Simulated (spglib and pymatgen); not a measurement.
**Ba₃DyIrRuO₉: a form to analyse**

Here is the system:

```yaml
crystal:
  lattice:
    - [5.94866, 0.00000, 0.00000]
    - [-2.97433, 5.15169, 0.00000]
    - [0.00000, 0.00000, 14.73417]
  atoms:
    - { symbol: Ba, position: [0.00000, 0.00000, 0.24980] }
    - { symbol: Ba, position: [0.00000, 0.00000, 0.74980] }
    - { symbol: Ba, position: [0.33333, 0.66667, 0.90440] }
    - { symbol: Ba, position: [0.66667, 0.33333, 0.40440] }
    - { symbol: Ba, position: [0.66667, 0.33333, 0.09650] }
    - { symbol: Ba, position: [0.33333, 0.66667, 0.59650] }
    - { symbol: Dy, position: [0.00000, 0.00000, 0.00120] }
    - { symbol: Dy, position: [0.00000, 0.00000, 0.50120] }
    - { symbol: Ru, position: [0.66667, 0.33333, 0.83670] }
    - { symbol: Ru, position: [0.33333, 0.66667, 0.33670] }
    - { symbol: Ir, position: [0.33333, 0.66667, 0.16480] }
    - { symbol: Ir, position: [0.66667, 0.33333, 0.66480] }
    - { symbol: O, position: [0.01880, 0.50940, 0.25070] }
    - { symbol: O, position: [0.50940, 0.01880, 0.75070] }
    - { symbol: O, position: [0.49060, 0.50940, 0.25070] }
    - { symbol: O, position: [0.98120, 0.49060, 0.75070] }
    - { symbol: O, position: [0.49060, 0.98120, 0.25070] }
    - { symbol: O, position: [0.50940, 0.49060, 0.75070] }
    - { symbol: O, position: [0.64860, 0.82430, 0.41070] }
    - { symbol: O, position: [0.82430, 0.64860, 0.91070] }
    - { symbol: O, position: [0.17570, 0.82430, 0.41070] }
    - { symbol: O, position: [0.35140, 0.17570, 0.91070] }
    - { symbol: O, position: [0.17570, 0.35140, 0.41070] }
    - { symbol: O, position: [0.82430, 0.17570, 0.91070] }
    - { symbol: O, position: [0.35040, 0.17520, 0.58760] }
    - { symbol: O, position: [0.17520, 0.35040, 0.08760] }
    - { symbol: O, position: [0.82480, 0.17520, 0.58760] }
    - { symbol: O, position: [0.64960, 0.82480, 0.08760] }
    - { symbol: O, position: [0.82480, 0.64960, 0.58760] }
    - { symbol: O, position: [0.17520, 0.82480, 0.08760] }
```

Find the space group, the conventional cell and the occupied Wyckoff positions.

Hexagonal, point group 6mm, Pearson symbol hP30; the primitive cell holds 30 atoms. Sites, in one of the equivalent choices of origin:

Space group P6₃mc (No. 186); a = b = 5.9487 Å, c = 14.7342 Å, α = β = 90.00°, γ = 120.00°

```
atom  site  symmetry       x       y       z
----  ----  --------  ------  ------  ------
Ba      2a       3m.  0.0000  0.0000  0.2498
Ba      2b       3m.  0.6667  0.3333  0.4044
Ba      2b       3m.  0.6667  0.3333  0.0965
Dy      2a       3m.  0.0000  0.0000  0.0012
Ru      2b       3m.  0.3333  0.6667  0.3367
Ir      2b       3m.  0.3333  0.6667  0.1648
O       6c       .m.  0.0188  0.5094  0.2507
O       6c       .m.  0.1757  0.3514  0.4107
O       6c       .m.  0.1752  0.3504  0.0876
```

Structure: Materials Project mp-1228297, relaxed with DFT. (spglib and pymatgen; tolerance 0.01 Å.)
